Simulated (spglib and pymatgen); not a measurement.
Simulated powder pattern, Cu Kα1, λ = 1.54056 Å (kinematic, ideal powder, no thermal factors, no anomalous dispersion; the 14 strongest lines at most, above 1 %, up to 2θ = 90°):

| 2θ (°) | I/Imax (%) |
|---|---|
| 9.65 | 21 |
| 9.97 | 20 |
| 27.42 | 100 |
| 28.73 | 78 |
| 28.86 | 77 |
| 34.13 | 15 |
| 39.65 | 30 |
| 39.87 | 29 |
| 40.58 | 31 |
| 40.61 | 30 |
| 40.93 | 24 |
| 41.41 | 25 |
| 50.28 | 13 |
| 50.67 | 14 |

Which structure gives this pattern?
A) Ce3IrI3, I4₁32 (No. 214), a = b = c = 12.4802 Å, α = β = γ = 90.00°
B) Ce2WC2, P4₂/mnm (No. 136), a = b = 5.6610 Å, c = 10.4685 Å, α = β = γ = 90.00°
C) Ce3CI5, P-1 (No. 2), a = 7.9588 Å, b = 9.7474 Å, c = 9.7985 Å, α = 107.19°, β = 96.72°, γ = 104.80°
D) Ce2ReC2, Pnma (No. 62), a = 6.5677 Å, b = 5.2993 Å, c = 10.0016 Å, α = β = γ = 90.00°

C, Ce3CI5, P-1 (No. 2), a = 7.9588 Å, b = 9.7474 Å, c = 9.7985 Å, α = 107.19°, β = 96.72°, γ = 104.80°

Other candidates: Ce2WC2, DFT-relaxed, Materials Project mp-567492; Ce3IrI3, DFT-relaxed, Materials Project mp-1192762; Ce2ReC2, DFT-relaxed, Materials Project mp-985704.

The structure is the DFT-relaxed one (GGA, GGA+U or r2SCAN) of Materials Project entry mp-573743. By spglib and pymatgen, symprec 0.01 Å.
